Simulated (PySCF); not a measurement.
Input for PySCF: D3(BJ) and D4 dispersion corrections on C2H9NSe (a complex), monomers drawn apart or pushed together.

```python
from pyscf import gto
from pyscf.dispersion import dftd3, dftd4

mol = gto.M(
    atom='''
    C    -1.51474278   -0.57553886   -0.86855350
    Se   -1.01596425   -0.37286850    1.02522407
    N     0.71729308   -1.03897854    1.04689667
    H    -1.48724855   -1.62447013   -1.15632559
    H    -2.53425606   -0.20074237   -0.96247107
    H    -0.85297505    0.01490731   -1.49883026
    H     0.74078357   -2.01101562    0.76441283
    H     1.32702353   -0.49583144    0.44819257
    C     0.30579415    0.09256814    5.67675098
    H     0.04744359    1.12617900    5.44846219
    H     0.85918852    0.05548165    6.61480738
    H    -0.60753453   -0.49406965    5.77078568
    H     0.91425232   -0.31400369    4.87036479
    ''',
    basis='def2-svp',
    charge=0, spin=0, verbose=0, max_memory=1800)
d3, d4 = {}, {}
for xc in ['hf', 'pbe', 'blyp', 'revpbe', 'tpss', 'r2scan', 'b3lyp', 'pbe0', 'bhlyp', 'camb3lyp', 'b2plyp']:
    d3[xc] = float(dftd3.DFTD3Dispersion(mol, xc=xc, version='d3bj', atm=False).get_dispersion()['energy'])
    print(f'D3(BJ) {xc:10s} {d3[xc]:14.8f} Eh')
for xc in ['hf', 'pbe', 'blyp', 'revpbe', 'tpss', 'r2scan', 'b3lyp', 'pbe0', 'bhlyp', 'camb3lyp', 'b2plyp']:
    d4[xc] = float(dftd4.DFTD4Dispersion(mol, xc={'camb3lyp': 'cam-b3lyp'}.get(xc, xc), atm=True).get_dispersion()['energy'])
    print(f'D4     {xc:10s} {d4[xc]:14.8f} Eh')
```

Output:

```
D3(BJ) hf            -0.05887762 Eh
D3(BJ) pbe           -0.00683395 Eh
D3(BJ) blyp          -0.01442079 Eh
D3(BJ) revpbe        -0.01742880 Eh
D3(BJ) tpss          -0.00854696 Eh
D3(BJ) r2scan        -0.00199252 Eh
D3(BJ) b3lyp         -0.01179534 Eh
D3(BJ) pbe0          -0.00589216 Eh
D3(BJ) bhlyp         -0.00926044 Eh
D3(BJ) camb3lyp      -0.00533183 Eh
D3(BJ) b2plyp        -0.00547434 Eh
D4     hf            -0.02276809 Eh
D4     pbe           -0.00615278 Eh
D4     blyp          -0.01355992 Eh
D4     revpbe        -0.02005224 Eh
D4     tpss          -0.00827265 Eh
D4     r2scan        -0.00162851 Eh
D4     b3lyp         -0.00981310 Eh
D4     pbe0          -0.00519596 Eh
D4     bhlyp         -0.00724937 Eh
D4     camb3lyp      -0.00524308 Eh
D4     b2plyp        -0.00429002 Eh
```

The run finished.

Cost: roughly 0.03 core-seconds.
